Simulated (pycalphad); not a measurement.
Computed with pycalphad from the COST 507 light-alloy database (1999), at 1 atm. These are 1990s assessments: newer ones move some temperatures and phases. Phase fractions are per mole of atoms.

Problem. Give the equilibrium state of Cr-15.5Al (at.%) at 2125 K.

Solution. bcc, fraction 0.547, with 13.3 Al at.%; liquid, fraction 0.453, with 18.1 Al at.%.
